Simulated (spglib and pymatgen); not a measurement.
Sr4Al6SO16 structure problem

Sr4Al6SO16: cubic, a = 9.4214 Å, b = 9.4214 Å, c = 9.4214 Å, α = 90.00°, β = 90.00°, γ = 90.00°.

Problem. Give the spacings of the planes (3 2 -2) and (-2 1 3) and the angle between them.

Solution. d(3 2 -2) = 2.285 Å, d(-2 1 3) = 2.518 Å, angle between normals 130.4°; both lie in the zone [8 -5 7].

Problem. Compute d for (-1 1 0) and (011) and their interplanar angle.

Solution. d(-1 1 0) = 6.662 Å, d(011) = 6.662 Å, angle between normals 60.0°; both lie in the zone [1 1 -1].

Problem. Give the spacings of the planes (121) and (302) and the angle between them.

Solution. d(121) = 3.846 Å, d(302) = 2.613 Å, angle between normals 55.5°; both lie in the zone [4 1 -6].

The structure is the DFT-relaxed one (GGA, GGA+U or r2SCAN) of Materials Project entry mp-14161. Analysis: spglib and pymatgen, 0.01 Å.
